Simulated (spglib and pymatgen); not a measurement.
```cif
data_Br12Cs4Pb4
_chemical_formula_sum 'Cs4 Pb4 Br12'
_space_group_name_H-M_alt 'Amm2'
_space_group_IT_number 38
_space_group_name_Hall 'A 2 -2'
_cell_length_a 6.03737
_cell_length_b 11.62583
_cell_length_c 11.61513
_cell_angle_alpha 90.000
_cell_angle_beta 90.000
_cell_angle_gamma 90.000
loop_
_atom_site_label
_atom_site_type_symbol
_atom_site_symmetry_multiplicity
_atom_site_Wyckoff_symbol
_atom_site_fract_x
_atom_site_fract_y
_atom_site_fract_z
_atom_site_occupancy
Cs1 Cs 2 b 0.50000 0.50000 0.99435 1
Cs2 Cs 2 b 0.50000 0.50000 0.49685 1
Pb1 Pb 4 d 0.00000 0.24946 0.24223 1
Br1 Br 4 d 0.00000 0.31264 0.49278 1
Br2 Br 4 e 0.50000 0.24659 0.23960 1
Br3 Br 2 a 0.00000 0.00000 0.30648 1
Br4 Br 2 a 0.00000 0.00000 0.68111 1
```

**Question.** Compute the powder pattern for neutron radiation (λ = 1.5401 Å).

**Answer.** Simulated powder pattern, neutron, λ = 1.5401 Å (kinematic, ideal powder, no thermal factors, coherent scattering alone; the 30 strongest lines at most, above 1 %, up to 2θ = 90°):

```csv
2θ (°),d (Å),I/Imax (%),hkl
14.66,6.037,37,(100)
21.61,4.108,42,(022)
26.21,3.397,62,(122)
29.56,3.019,100,(200)
30.73,2.906,60,(040)
30.76,2.904,60,(004)
34.47,2.599,29,(042)
34.49,2.598,30,(024)
36.91,2.433,31,(222)
37.64,2.387,34,(142)
37.65,2.386,34,(124)
43.16,2.094,65,(240)
43.18,2.093,65,(204)
44.03,2.054,36,(044)
46.03,1.970,35,(242)
46.04,1.969,35,(224)
49.54,1.838,30,(062)
49.58,1.837,30,(026)
53.93,1.698,51,(244)
58.75,1.570,45,(262)
58.78,1.569,45,(226)
68.24,1.373,30,(182)
68.30,1.372,30,(128)
68.43,1.369,38,(066)
70.18,1.339,30,(440)
70.20,1.339,30,(404)
74.15,1.277,35,(282)
74.21,1.276,35,(228)
76.26,1.247,66,(266)
78.56,1.216,30,(444)
```

The structure is the DFT-relaxed one (GGA, GGA+U or r2SCAN) of Materials Project entry mp-1120725. Analysis: spglib and pymatgen, 0.01 Å.
